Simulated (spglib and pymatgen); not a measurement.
Tm2Ru2O7 structure problem

```
CELL_PARAMETERS angstrom
      0.00000     5.06598     5.06598
      5.06598     0.00000     5.06598
      5.06598     5.06598     0.00000
ATOMIC_POSITIONS crystal
  Tm 0.12500 0.12500 0.62500
  Tm 0.12500 0.62500 0.12500
  Tm 0.12500 0.12500 0.12500
  Tm 0.62500 0.12500 0.12500
  Ru 0.62500 0.62500 0.62500
  Ru 0.12500 0.62500 0.62500
  Ru 0.62500 0.62500 0.12500
  Ru 0.62500 0.12500 0.62500
  O  0.53740 0.53740 0.96260
  O  0.28740 0.28740 0.71260
  O  0.96260 0.96260 0.53740
  O  0.71260 0.71260 0.28740
  O  0.96260 0.53740 0.53740
  O  0.71260 0.28740 0.28740
  O  0.53740 0.96260 0.96260
  O  0.28740 0.71260 0.71260
  O  0.53740 0.96260 0.53740
  O  0.28740 0.71260 0.28740
  O  0.96260 0.53740 0.96260
  O  0.71260 0.28740 0.71260
  O  0.00000 0.00000 0.00000
  O  0.25000 0.25000 0.25000
```

Question: Compute the reciprocal basis b1, b2, b3 (a_i·b_j = 2π δ_ij).

Answer: rows in 1/Å:
```
-0.6201   0.6201   0.6201
 0.6201  -0.6201   0.6201
 0.6201   0.6201  -0.6201
```

Zone volume 0.9539 Å⁻³.

Question: How many irreducible k-points remain of a Γ-centred 6×6×6 mesh, with time reversal?

Answer: 16 of 216.

The structure is the DFT-relaxed one (GGA, GGA+U or r2SCAN) of Materials Project entry mp-555716. By spglib and pymatgen, symprec 0.01 Å.
